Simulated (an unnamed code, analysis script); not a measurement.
**FeSb: non-collinear orders**

Aim: rank collinear and non-collinear patterns of moments in one cell of FeSb.

Calculated with the unnamed code; PBE, PAW set soft_1.

This is a report of a sequence of runs, with most program output left out.

The database entry behind the starting cell differs from later determinations by our own check (0.1 to 0.3 % short, probably kX units), so it need not match the best structure at ambient conditions.

### 1. Set-up

It takes space group P6_3/mmc (No. 194, hexagonal). Conventional cell: a = 4.060 Å, b = 4.060 Å, c = 5.130 Å, α = 90.00°, β = 90.00°, γ = 120.00°. Nearest to Fe lie 2 Fe at 2.56 Å and 6 Sb at 2.67 Å. Nearest to Sb lie 6 Fe at 2.67 Å. Farther neighbours are not listed.

The cell of this run holds 8 atoms, 4 of them with a starting moment; values «a cell» refer to the cell of the run in question.

### 2. The collinear state

The work starts on two spin channels, which tell the size of the moments.

The input, input.yaml:

```yaml
crystal:
  lattice:
    - [4.06, 0.0, 0.0]
    - [-2.03, 3.5160631394, 0.0]
    - [0.0, 0.0, 10.26]
  atoms:
    - { symbol: Fe, position: [0.0, 0.0, 0.0], spin: 2.8 }
    - { symbol: Fe, position: [0.0, 0.0, 0.5], spin: 2.8 }
    - { symbol: Fe, position: [0.0, 0.0, 0.25], spin: 2.8 }
    - { symbol: Fe, position: [0.0, 0.0, 0.75], spin: 2.8 }
    - { symbol: Sb, position: [0.3333333333, 0.6666666667, 0.125] }
    - { symbol: Sb, position: [0.3333333333, 0.6666666667, 0.625] }
    - { symbol: Sb, position: [0.6666666667, 0.3333333333, 0.375] }
    - { symbol: Sb, position: [0.6666666667, 0.3333333333, 0.875] }
magnetization:
  spin_polarized: true
kpoints:
  mp_grid: { grid: [6, 6, 4] }
hamiltonian:
  xc: pbe
  pseudopotentials: { kind: paw, paw: { folder: soft_1 } }
scf:
  occupations: { method: fermi_dirac, width: 0.05 }
  max_iter: 120
  convergence: { dr2_threshold: 1.0e-08 }
  lower_state_search: "off"
output:
  write_density: true
  write_potential: true
  elf: true
  volumetric_format: npy
```

Run with:

```
$ dft run input.yaml --threads 2 --pin off --max-ram 5632MiB --backend cpu --events-out ev --progress --plain --runs-dir out
```

The job ended after 23 s (2 threads of Arm Neoverse V2, shared host; peak memory 0.64 GiB).

Spin moment in the atom's sphere by atom:

```tsv
atom	spin moment in the atom's sphere (μB)
Fe1	1.58
Fe2	1.58
Fe3	1.58
Fe4	1.58
Sb5	-0.07
Sb6	-0.07
Sb7	-0.07
Sb8	-0.07
```

Tables count atoms from 1; parts of the log count from 0.

The run ends ferromagnetic, with a net moment of 5.8 μB a cell. Only this order was typed.

Spin density in the ac plane at fractional y = 0.000, with atoms of Fe within 0.2 Å of it.

Values in e/Å³, 24 rows by 14 columns, each cell a mean:
```
1.8 1.2 0.3 0.1 0.0 0.0 0.0 0.0 0.0 0.0 0.0 0.1 0.5 1.4
0.1 0.1 0.1 0.0 0.0 0.0 0.0 0.0 0.0 0.0 0.0 0.0 0.1 0.1
0.0 0.0 0.0 0.0 0.0 0.0 0.0 0.0 0.0 0.0 0.0 0.0 0.0 0.0
0.0 0.0 0.0 0.0 0.0 0.0 0.0 0.0 0.0 0.0 0.0 0.0 0.0 0.0
0.6 0.5 0.2 0.0 0.0 0.0 0.0 0.0 0.0 0.0 0.0 0.1 0.3 0.6
2.7 1.6 0.3 0.1 0.0 0.0 0.0 0.0 0.0 0.0 0.0 0.1 0.7 2.0
1.8 1.2 0.3 0.1 0.0 0.0 0.0 0.0 0.0 0.0 0.0 0.1 0.5 1.4
0.1 0.1 0.1 0.0 0.0 0.0 0.0 0.0 0.0 0.0 0.0 0.0 0.1 0.1
0.0 0.0 0.0 0.0 0.0 0.0 0.0 0.0 0.0 0.0 0.0 0.0 0.0 0.0
0.0 0.0 0.0 0.0 0.0 0.0 0.0 0.0 0.0 0.0 0.0 0.0 0.0 0.0
0.6 0.5 0.2 0.0 0.0 0.0 0.0 0.0 0.0 0.0 0.0 0.1 0.3 0.6
2.7 1.6 0.3 0.1 0.0 0.0 0.0 0.0 0.0 0.0 0.0 0.1 0.7 2.0
1.8 1.2 0.3 0.1 0.0 0.0 0.0 0.0 0.0 0.0 0.0 0.1 0.5 1.4
0.1 0.1 0.1 0.0 0.0 0.0 0.0 0.0 0.0 0.0 0.0 0.0 0.1 0.1
0.0 0.0 0.0 0.0 0.0 0.0 0.0 0.0 0.0 0.0 0.0 0.0 0.0 0.0
0.0 0.0 0.0 0.0 0.0 0.0 0.0 0.0 0.0 0.0 0.0 0.0 0.0 0.0
0.6 0.5 0.2 0.0 0.0 0.0 0.0 0.0 0.0 0.0 0.0 0.1 0.3 0.6
2.7 1.6 0.3 0.1 0.0 0.0 0.0 0.0 0.0 0.0 0.0 0.1 0.7 2.0
1.8 1.2 0.3 0.1 0.0 0.0 0.0 0.0 0.0 0.0 0.0 0.1 0.5 1.4
0.1 0.1 0.1 0.0 0.0 0.0 0.0 0.0 0.0 0.0 0.0 0.0 0.1 0.1
0.0 0.0 0.0 0.0 0.0 0.0 0.0 0.0 0.0 0.0 0.0 0.0 0.0 0.0
0.0 0.0 0.0 0.0 0.0 0.0 0.0 0.0 0.0 0.0 0.0 0.0 0.0 0.0
0.6 0.5 0.2 0.0 0.0 0.0 0.0 0.0 0.0 0.0 0.0 0.1 0.3 0.6
2.7 1.6 0.3 0.1 0.0 0.0 0.0 0.0 0.0 0.0 0.0 0.1 0.7 2.0
```
Columns run along a (4.1 Å), rows up along c (10.3 Å). Atoms in or near the plane, at fractional coordinates: Fe at (0.00, 0.00), Fe at (0.00, 0.50), Fe at (0.00, 0.25), Fe at (0.00, 0.75).

Valence density in the ac plane at fractional y = 0.000, with atoms of Fe within 0.2 Å of it. It is the smooth field of the valence electrons, not physical close to the nuclei.

Ten steps, logarithmic in the rise over the least value, from '0' (0 e/Å³) to '9' (26 e/Å³), each cell a mean:
```
97410000000268
43100000000124
11000000000001
21000000000011
76210000000146
98520000001279
97410000000268
43100000000124
11000000000001
21000000000011
76210000000146
98520000001279
97410000000268
43100000000124
11000000000001
21000000000011
76210000000146
98520000001279
97410000000268
43100000000124
11000000000001
21000000000011
76210000000146
98520000001279
```
Columns run along a (4.1 Å), rows up along c (10.3 Å). Atoms in or near the plane, at fractional coordinates: Fe at (0.00, 0.00), Fe at (0.00, 0.50), Fe at (0.00, 0.25), Fe at (0.00, 0.75).

ELF in the ac plane at fractional y = 0.000, with atoms of Fe within 0.2 Å of it. It is the smooth field of the valence electrons, not physical close to the nuclei.

Ten even steps from '_' (0.18) to '@' (0.86), each cell a mean:
```
##++..__..::::::::::____::**
..______------------::____..
....::--====------====--....
______::====------==--..____
==::____::--::::--::..__..--
@@##::____..........____==%%
##++..__..::::::::::____::**
..______------------::____..
....::--====------====--....
______::====------==--..____
==::____::--::::--::..__..--
@@##::____..........____==%%
##++..__..::::::::::____::**
..______------------::____..
....::--====------====--....
______::====------==--..____
==::____::--::::--::..__..--
@@##::____..........____==%%
##++..__..::::::::::____::**
..______------------::____..
....::--====------====--....
______::====------==--..____
==::____::--::::--::..__..--
@@##::____..........____==%%
```
Columns run along a (4.1 Å), rows up along c (10.3 Å). Atoms in or near the plane, at fractional coordinates: Fe at (0.00, 0.00), Fe at (0.00, 0.50), Fe at (0.00, 0.25), Fe at (0.00, 0.75).

### 3. The same state on a denser mesh

Levels at the Fermi energy are partly filled, so moments and energy differences can hang on the k-mesh, and the state is solved again on a denser one.

input.yaml, the sections that differ from step 2:

```yaml
crystal:
  lattice:
    - [4.06, 0.0, 0.0]
    - [-2.03, 3.5160631394, 0.0]
    - [0.0, 0.0, 10.26]
  atoms:
    - { symbol: Fe, position: [0.0, 0.0, 0.0], spin: 1.58 }
    - { symbol: Fe, position: [0.0, 0.0, 0.5], spin: 1.58 }
    - { symbol: Fe, position: [0.0, 0.0, 0.25], spin: 1.58 }
    - { symbol: Fe, position: [0.0, 0.0, 0.75], spin: 1.58 }
    - { symbol: Sb, position: [0.3333333333, 0.6666666667, 0.125] }
    - { symbol: Sb, position: [0.3333333333, 0.6666666667, 0.625] }
    - { symbol: Sb, position: [0.6666666667, 0.3333333333, 0.375] }
    - { symbol: Sb, position: [0.6666666667, 0.3333333333, 0.875] }
kpoints:
  mp_grid: { grid: [11, 11, 4] }
basis:
  ecutwfc: 420.0
checkpoint:
  read: start
  write: ck
  compress: false
  write_wavefunctions: false
  write_every: 100000
# magnetization, hamiltonian, scf: as in step 2
# output: removed
```

Run with:

```
$ dft run input.yaml --threads 4 --pin off --max-ram 11264MiB --backend cpu --events-out ev --progress --plain --runs-dir out
```

The job ended after 19 s (4 threads; peak memory 0.96 GiB).

Spin moment in the atom's sphere by atom:

```tsv
atom	spin moment in the atom's sphere (μB)
Fe1	1.60
Fe2	1.60
Fe3	1.60
Fe4	1.60
Sb5	-0.07
Sb6	-0.07
Sb7	-0.07
Sb8	-0.07
```

The run ends ferromagnetic, with a net moment of 5.89 μB a cell, against 5.8 μB on the first mesh.

Signs and angles in the names of the patterns follow the order of the magnetic atoms in the input, which need not be their order in space.

In the spinor runs that follow the search for lower states is off.

### 4. Start: ferro

The parallel pattern comes first.

input.yaml, the sections that differ from step 3:

```yaml
crystal:
  lattice:
    - [4.06, 0.0, 0.0]
    - [-2.03, 3.5160631394, 0.0]
    - [0.0, 0.0, 10.26]
  atoms:
    - { symbol: Fe, position: [0.0, 0.0, 0.0], spin: 1.6, spin_axis: [0.0, 0.0, 1.0] }
    - { symbol: Fe, position: [0.0, 0.0, 0.5], spin: 1.6, spin_axis: [0.0, 0.0, 1.0] }
    - { symbol: Fe, position: [0.0, 0.0, 0.25], spin: 1.6, spin_axis: [0.0, 0.0, 1.0] }
    - { symbol: Fe, position: [0.0, 0.0, 0.75], spin: 1.6, spin_axis: [0.0, 0.0, 1.0] }
    - { symbol: Sb, position: [0.3333333333, 0.6666666667, 0.125] }
    - { symbol: Sb, position: [0.3333333333, 0.6666666667, 0.625] }
    - { symbol: Sb, position: [0.6666666667, 0.3333333333, 0.375] }
    - { symbol: Sb, position: [0.6666666667, 0.3333333333, 0.875] }
magnetization:
  noncollinear: true
# kpoints, hamiltonian, scf, basis: as in step 3
# checkpoint: removed
```

Run with:

```
$ dft run input.yaml --threads 2 --pin off --max-ram 5632MiB --backend cpu --events-out ev --progress --plain --runs-dir out
```

Wall time 2.9 min (2 threads); peak memory 1.8 GiB; 5.8 min of CPU time.

It ends ferromagnetic; the largest site carries 1.60 μB.

Spin moment in the atom's sphere by atom:

```tsv
atom	x (μB)	y (μB)	z (μB)	size
Fe1	0.00	0.00	1.60	1.60
Fe2	0.00	0.00	1.60	1.60
Fe3	0.00	0.00	1.60	1.60
Fe4	0.00	0.00	1.60	1.60
Sb5	0.00	0.00	-0.07	0.07
Sb6	0.00	0.00	-0.07	0.07
Sb7	0.00	0.00	-0.07	0.07
Sb8	0.00	0.00	-0.07	0.07
```

### 5. Start: random 1

Random directions favour no pattern, so the moments can find one that was not thought of.

input.yaml, the sections that differ from step 4:

```yaml
crystal:
  lattice:
    - [4.06, 0.0, 0.0]
    - [-2.03, 3.5160631394, 0.0]
    - [0.0, 0.0, 10.26]
  atoms:
    - { symbol: Fe, position: [0.0, 0.0, 0.0], spin: 1.6, spin_axis: [-0.129171, -0.943729, -0.30445] }
    - { symbol: Fe, position: [0.0, 0.0, 0.5], spin: 1.6, spin_axis: [-0.046803, -0.106277, -0.993234] }
    - { symbol: Fe, position: [0.0, 0.0, 0.25], spin: 1.6, spin_axis: [0.853363, -0.357207, -0.379703] }
    - { symbol: Fe, position: [0.0, 0.0, 0.75], spin: 1.6, spin_axis: [0.360496, 0.688827, 0.628935] }
    - { symbol: Sb, position: [0.3333333333, 0.6666666667, 0.125] }
    - { symbol: Sb, position: [0.3333333333, 0.6666666667, 0.625] }
    - { symbol: Sb, position: [0.6666666667, 0.3333333333, 0.375] }
    - { symbol: Sb, position: [0.6666666667, 0.3333333333, 0.875] }
output:
  write_density: true
  write_potential: true
  elf: true
  volumetric_format: npy
# kpoints, hamiltonian, scf, basis, magnetization: as in step 4
```

Run time: 18 min. Hardware: 2 threads; peak memory 3.2 GiB; 37 min of CPU time.

It ends ferromagnetic; the largest site carries 1.60 μB.

Spin moment in the atom's sphere by atom:

```tsv
atom	x (μB)	y (μB)	z (μB)	size
Fe1	1.23	-0.50	-0.89	1.60
Fe2	1.23	-0.50	-0.89	1.60
Fe3	1.23	-0.50	-0.89	1.60
Fe4	1.23	-0.50	-0.89	1.60
Sb5	-0.05	0.02	0.04	0.07
Sb6	-0.05	0.02	0.04	0.07
Sb7	-0.05	0.02	0.04	0.07
Sb8	-0.05	0.02	0.04	0.07
```

### 6. Start: random 2

input.yaml, the sections that differ from step 5:

```yaml
crystal:
  lattice:
    - [4.06, 0.0, 0.0]
    - [-2.03, 3.5160631394, 0.0]
    - [0.0, 0.0, 10.26]
  atoms:
    - { symbol: Fe, position: [0.0, 0.0, 0.0], spin: 1.6, spin_axis: [-0.230838, -0.114683, 0.96621] }
    - { symbol: Fe, position: [0.0, 0.0, 0.5], spin: 1.6, spin_axis: [-0.448699, -0.719899, -0.529542] }
    - { symbol: Fe, position: [0.0, 0.0, 0.25], spin: 1.6, spin_axis: [0.95946, -0.262087, -0.10367] }
    - { symbol: Fe, position: [0.0, 0.0, 0.75], spin: 1.6, spin_axis: [0.539094, -0.747281, 0.388521] }
    - { symbol: Sb, position: [0.3333333333, 0.6666666667, 0.125] }
    - { symbol: Sb, position: [0.3333333333, 0.6666666667, 0.625] }
    - { symbol: Sb, position: [0.6666666667, 0.3333333333, 0.375] }
    - { symbol: Sb, position: [0.6666666667, 0.3333333333, 0.875] }
# kpoints, hamiltonian, scf, basis, magnetization: as in step 5
# output: removed
```

Elapsed: 18 min, on 2 threads; peak memory 3.2 GiB; 35 min of CPU time.

It ends ferromagnetic; the largest site carries 1.60 μB.

Spin moment in the atom's sphere by atom:

```tsv
atom	x (μB)	y (μB)	z (μB)	size
Fe1	0.64	-1.38	0.50	1.60
Fe2	0.64	-1.38	0.50	1.60
Fe3	0.64	-1.38	0.50	1.60
Fe4	0.64	-1.38	0.50	1.60
Sb5	-0.03	0.06	-0.02	0.07
Sb6	-0.03	0.06	-0.02	0.07
Sb7	-0.03	0.06	-0.02	0.07
Sb8	-0.03	0.06	-0.02	0.07
```

### 7. Start: collinear +-+-

input.yaml, the sections that differ from step 6:

```yaml
crystal:
  lattice:
    - [4.06, 0.0, 0.0]
    - [-2.03, 3.5160631394, 0.0]
    - [0.0, 0.0, 10.26]
  atoms:
    - { symbol: Fe, position: [0.0, 0.0, 0.0], spin: 1.6, spin_axis: [0.0, 0.0, 1.0] }
    - { symbol: Fe, position: [0.0, 0.0, 0.5], spin: 1.6, spin_axis: [0.0, 0.0, -1.0] }
    - { symbol: Fe, position: [0.0, 0.0, 0.25], spin: 1.6, spin_axis: [0.0, 0.0, 1.0] }
    - { symbol: Fe, position: [0.0, 0.0, 0.75], spin: 1.6, spin_axis: [0.0, 0.0, -1.0] }
    - { symbol: Sb, position: [0.3333333333, 0.6666666667, 0.125] }
    - { symbol: Sb, position: [0.3333333333, 0.6666666667, 0.625] }
    - { symbol: Sb, position: [0.6666666667, 0.3333333333, 0.375] }
    - { symbol: Sb, position: [0.6666666667, 0.3333333333, 0.875] }
# kpoints, hamiltonian, scf, basis, magnetization: as in step 6
```

Run time: 2.7 min. Hardware: 2 threads; peak memory 1.8 GiB.

It ends antiferromagnetic; the largest site carries 1.59 μB.

Spin moment in the atom's sphere by atom:

```tsv
atom	x (μB)	y (μB)	z (μB)	size
Fe1	0.00	0.00	1.59	1.59
Fe2	0.00	0.00	-1.59	1.59
Fe3	0.00	0.00	1.59	1.59
Fe4	0.00	0.00	-1.59	1.59
Sb5	0.00	0.00	-0.05	0.05
Sb6	0.00	0.00	0.05	0.05
Sb7	0.00	0.00	0.00	0.00
Sb8	0.00	0.00	0.00	0.00
```

### 8. Start: 90 degrees in a plane

input.yaml, the sections that differ from step 7:

```yaml
crystal:
  lattice:
    - [4.06, 0.0, 0.0]
    - [-2.03, 3.5160631394, 0.0]
    - [0.0, 0.0, 10.26]
  atoms:
    - { symbol: Fe, position: [0.0, 0.0, 0.0], spin: 1.6, spin_axis: [1.0, 0.0, 0.0] }
    - { symbol: Fe, position: [0.0, 0.0, 0.5], spin: 1.6, spin_axis: [0.0, 1.0, 0.0] }
    - { symbol: Fe, position: [0.0, 0.0, 0.25], spin: 1.6, spin_axis: [-1.0, 0.0, 0.0] }
    - { symbol: Fe, position: [0.0, 0.0, 0.75], spin: 1.6, spin_axis: [0.0, -1.0, 0.0] }
    - { symbol: Sb, position: [0.3333333333, 0.6666666667, 0.125] }
    - { symbol: Sb, position: [0.3333333333, 0.6666666667, 0.625] }
    - { symbol: Sb, position: [0.6666666667, 0.3333333333, 0.375] }
    - { symbol: Sb, position: [0.6666666667, 0.3333333333, 0.875] }
# kpoints, hamiltonian, scf, basis, magnetization: as in step 7
```

It took 4.2 min on 2 threads; peak memory 1.9 GiB; 8.4 min of CPU time.

It ends antiferromagnetic; the largest site carries 1.59 μB.

### 9. Start: tetrahedral

input.yaml, the sections that differ from step 8:

```yaml
crystal:
  lattice:
    - [4.06, 0.0, 0.0]
    - [-2.03, 3.5160631394, 0.0]
    - [0.0, 0.0, 10.26]
  atoms:
    - { symbol: Fe, position: [0.0, 0.0, 0.0], spin: 1.6, spin_axis: [0.57735, 0.57735, 0.57735] }
    - { symbol: Fe, position: [0.0, 0.0, 0.5], spin: 1.6, spin_axis: [0.57735, -0.57735, -0.57735] }
    - { symbol: Fe, position: [0.0, 0.0, 0.25], spin: 1.6, spin_axis: [-0.57735, 0.57735, -0.57735] }
    - { symbol: Fe, position: [0.0, 0.0, 0.75], spin: 1.6, spin_axis: [-0.57735, -0.57735, 0.57735] }
    - { symbol: Sb, position: [0.3333333333, 0.6666666667, 0.125] }
    - { symbol: Sb, position: [0.3333333333, 0.6666666667, 0.625] }
    - { symbol: Sb, position: [0.6666666667, 0.3333333333, 0.375] }
    - { symbol: Sb, position: [0.6666666667, 0.3333333333, 0.875] }
# kpoints, hamiltonian, scf, basis, magnetization: as in step 8
```

Run time: 6.7 min. Hardware: 2 threads; peak memory 2.6 GiB.

It ends coplanar compensated; the largest site carries 1.53 μB.

### 10. Side runs that gave no result

| changed | outcome |
| --- | --- |
| magnetization | cut off at the time limit |

### 11. Ranking

The last two columns average e·e over the pairs of the two nearest shells of magnetic atoms: 1 is parallel, −1 opposed.

The states reached:

```tsv
start	final state	energy (meV/magnetic atom)	net moment (μB/cell)	mean moment (μB)	least moment (μB)	typed angles to the first (deg)	final angles to the first (deg)	triple product of the first three	mean cosine, nearest magnetic neighbours	second shell
ferro	ferromagnetic	0	5.887	1.595	1.595	0 0 0	0 0 0	0	1	1
random 1	ferromagnetic	0	5.887	1.595	1.595	66 70 153	0 0 0	0	1	1
random 2	ferromagnetic	0	5.887	1.595	1.595	109 107 70	0 0 0	0	1	1
collinear +-+-	antiferromagnetic	52.73	0	1.593	1.593	180 0 180	180 0 180	0	0	1
90 degrees in a plane	antiferromagnetic	52.73	0	1.593	1.593	90 180 90	180 180 0	0	0	1
tetrahedral	coplanar compensated	69.04	0	1.528	1.528	109 109 109	180 90 90	1.00e-4	0	1
```

### 12. Summary of results

```yaml
lowest_state_found: ferromagnetic
mean_cosine_between_nearest_magnetic_neighbours_there: 1.0
net_moment_of_the_lowest_state: 5.89 μB a cell
mean_moment_in_the_lowest_state: 1.60 μB
```

What this shows: The lowest state found is ferromagnetic, reached from the start «ferro», 52.7 meV a magnetic atom under the next one (antiferromagnetic). 3 of the 6 converged starts end within 0.1 meV of the lowest. 4 starts left the typed angles, so their energies belong to the state reached. Without spin–orbit coupling only the angles between moments count. Only the listed patterns were tried. The 6 spinor runs took 53 min of wall time, added up. Energies are free energies at a smearing of 0.05 eV, and with partly filled levels differences shift, at times strongly, as the smearing goes to zero. In doubt: the program's search for lower states was switched off, so a lower magnetic state than those reached may exist.

[Logs and program files are shortened in this print: banners, set-up blocks, solver, clock and traceback lines can be left out without a mark of their own.]

[Logs are printed without paths, hosts, clocks, repeated set-up lines and the standing remarks that a program may print on its own settings, such as how far it seeks lower states.]

[Hosts, paths, dates, database ids (printed as entryN), source tags and the programs' standing remarks are cut or masked in the printed files.]
